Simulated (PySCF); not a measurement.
SiBr₃, SMILES Br[Si](Br)Br, multiplicity 2. Coordinates come from a r2SCAN-D4/def2-SVP optimisation.

The numbers are results of PySCF with r2SCAN-D4/def2-SVP, not measurements.

Harmonic wavenumbers (cm⁻¹): 99, 99, 157, 341, 467, 467. Rotational constants (GHz): 0.9245, 0.9245, 0.4736; symmetry number 3.

Task: Work out the zero-point energy and the ideal-gas rigid-rotor harmonic-oscillator thermochemistry at 298.15 K and 1 atm.

Result: ZPE = ½ Σ hcν = ½ × 1631 cm⁻¹ = 9.75 kJ/mol. H − E(el) = 27.48 kJ/mol. Entropy in J/(mol K): translation 178.47, rotation 120.79, vibration 51.18, spin 5.76, total 356.20. G − E(el) = -78.72 kJ/mol. Cp = 75.24 J/(mol K). Modes under 150 cm⁻¹ make the vibrational entropy uncertain.
